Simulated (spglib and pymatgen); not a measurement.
TiAg in P4/nmm

Space group P4/nmm, origin choice 1 (No. 129); a = b = 2.9038 Å, c = 8.1327 Å, α = β = γ = 90.00°

| atom | site | symmetry | x | y | z |
|---|---|---|---|---|---|
| Ti | 2c | 4mm | 0.5000 | 0.0000 | 0.1165 |
| Ag | 2c | 4mm | 0.0000 | 0.5000 | 0.3732 |

### Question
Decompose the zone-centre vibrations into irreducible representations and say which are IR or Raman active.

### Answer
Point group 4/mmm, 4 atoms in the primitive cell, 12 modes. Γ = 2A1g + 2Eg + 2A2u + 2Eu. Acoustic: A2u + Eu. IR active: A2u + Eu. Raman active: 2A1g + 2Eg. Silent: none. (Labels as in phonopy's character tables, standard setting.)

Coordinates from mp-1017985 of the Materials Project (computed, not measured). (spglib and pymatgen; tolerance 0.01 Å.)
